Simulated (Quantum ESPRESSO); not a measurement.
# Refining one setting for FeCo (Pm-3m, 2 atoms in the cell)

```yaml
crystal:
  lattice:
    - [2.80865, 0.00000, 0.00000]
    - [0.00000, 2.80865, 0.00000]
    - [0.00000, 0.00000, 2.80865]
  atoms:
    - { symbol: Fe, position: [0.00000, 0.00000, 0.00000], spin: 4.0 }
    - { symbol: Co, position: [0.50000, 0.50000, 0.50000], spin: 3.0 }
```
(The spins are starting values, not results.)

Method: LDA (PZ), PSlibrary ultrasoft (LDA) pseudopotentials (plane waves; Quantum ESPRESSO).

The starting cell comes from a database of computed structures (which also holds hypothetical and non-ambient phases and stackings), without a prior relaxation at this level. Its lattice was rescaled by a random factor within 2.5 % of one. The magnetic order is the one reached from the typed start; others were not searched systematically. In the base run, with a pressure of about -11 GPa the cell is away from its equilibrium volume at this level.

Held fixed: ecutwfc = 55 Ry; occupations = smearing; smearing = fermi-dirac; degauss = 0.0073499 Ry; nspin = 2; potentials = {Fe: Fe.pz-n-rrkjus_psl.1.0.0.UPF, Co: Co.pz-n-rrkjus_psl.1.0.0.UPF}; K_POINTS = automatic 15 15 15 0 0 0; conv_thr = 1e-09 Ry; mixing_beta = 0.3.

ΔF is the free energy per atom less that of the last row (880 Ry).

The series runs over ecutrho = 110 Ry; 165 Ry; 220 Ry; 275 Ry; 330 Ry; 440 Ry; 550 Ry; 660 Ry; 880 Ry.

From which setting on does the pressure stay within 0.05 GPa of the last one?

From ecutrho = 165 Ry on; the one before it is off by 0.079 GPa. The value it settles on is -10.78 GPa at this level of theory and with the other settings as held.

| ecutrho | ΔF (meV/atom) | pressure (GPa) | size of the net moment (μB/atom) |
|---|---|---|---|
| 110 Ry | -1.05 | -10.70 | 2.18 |
| 165 Ry | -0.13 | -10.78 | 2.18 |
| 220 Ry | -0.06 | -10.78 | 2.18 |
| 275 Ry | -0.02 | -10.78 | 2.18 |
| 330 Ry | -0.03 | -10.78 | 2.18 |
| 440 Ry | -0.03 | -10.78 | 2.18 |
| 550 Ry | -0.02 | -10.78 | 2.18 |
| 660 Ry | -0.01 | -10.78 | 2.18 |
| 880 Ry | 0.00 | -10.78 | 2.18 |
